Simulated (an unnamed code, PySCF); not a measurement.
Isomers of C4H6: 1 is C=CC=C, 2 is C#CCC; one conformer of each (the lowest of an xTB search), B3LYP-D3(BJ)/def2-TZVP minima.
Isomer 1 (charge 0, multiplicity 1):
```xyz
10

C     -1.83472    -0.16736     0.03589
C     -0.57450    -0.18992    -0.40090
C      0.57451     0.18987     0.40092
C      1.83472     0.16738    -0.03590
H     -2.66126    -0.45941    -0.59758
H     -2.07577     0.14573     1.04519
H     -0.36728    -0.50911    -1.41864
H      0.36728     0.50907     1.41866
H      2.66126     0.45944     0.59756
H      2.07575    -0.14570    -1.04521
```
Isomer 2 (charge 0, multiplicity 1, Z-matrix in Å and degrees):
```
C
H 1 1.0939
H 1 1.0939 2 106.25
C 1 1.4575 2 108.96 3 -117.26
C 4 1.2002 2 150.96 1 177.71
H 5 1.0619 2 161.30 1 179.08
C 1 1.5344 2 109.77 3 118.64
H 7 1.0902 1 110.75 2 61.88
H 7 1.0902 8 108.02 1 -121.44
H 7 1.0909 8 108.47 9 -117.38
```

No zero-point or thermal terms.

Correlated levels freeze the cores. Rows in 6-31G* carry no dispersion term and start afresh at each structure (6-31G* with six Cartesian d functions).

Programs: the unnamed code with Gaussian orbitals; PySCF for 6-31G* rows, the dispersion terms. Values without a source in brackets are computed.

### Question
What is the computed electronic energy of isomer 2 less that of isomer 1 (HF/6-31G*)?

### Answer
12.9 kcal/mol

### Question
Give the electronic energy of isomer 2 less that of isomer 1 at the level CCSD(T)/cc-pVDZ.

### Answer
14.8 kcal/mol

### Question
Predict the electronic energy of isomer 2 less that of isomer 1 from r2SCAN-D4/def2-TZVPP.

### Answer
15.9 kcal/mol
